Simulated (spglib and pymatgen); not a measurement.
## CrIrO4 in Cmmm

Space group Cmmm (No. 65); a = 6.303 Å, b = 6.336 Å, c = 3.065 Å, α = 90.00°, β = 90.00°, γ = 90.00°

| atom | site | symmetry | x | y | z |
|---|---|---|---|---|---|
| Cr | 2d | mmm | 0.5000 | 0.5000 | 0.5000 |
| Ir | 2b | mmm | 0.0000 | 0.5000 | 0.0000 |
| O | 4g | 2mm | 0.1907 | 0.0000 | 0.0000 |
| O | 4j | m2m | 0.5000 | 0.1983 | 0.5000 |

Problem. Decompose the zone-centre vibrations into irreducible representations and say which are IR or Raman active.

Solution. Point group mmm, 6 atoms in the primitive cell, 18 modes. Γ = 2Ag + 2B1g + B2g + B3g + 4B1u + 4B2u + 4B3u. Acoustic: B1u + B2u + B3u. IR active: 3B1u + 3B2u + 3B3u. Raman active: 2Ag + 2B1g + B2g + B3g. Silent: none. (Labels as in phonopy's character tables, standard setting.)

Structure: Materials Project mp-753633, relaxed with DFT. By spglib and pymatgen, symprec 0.01 Å.
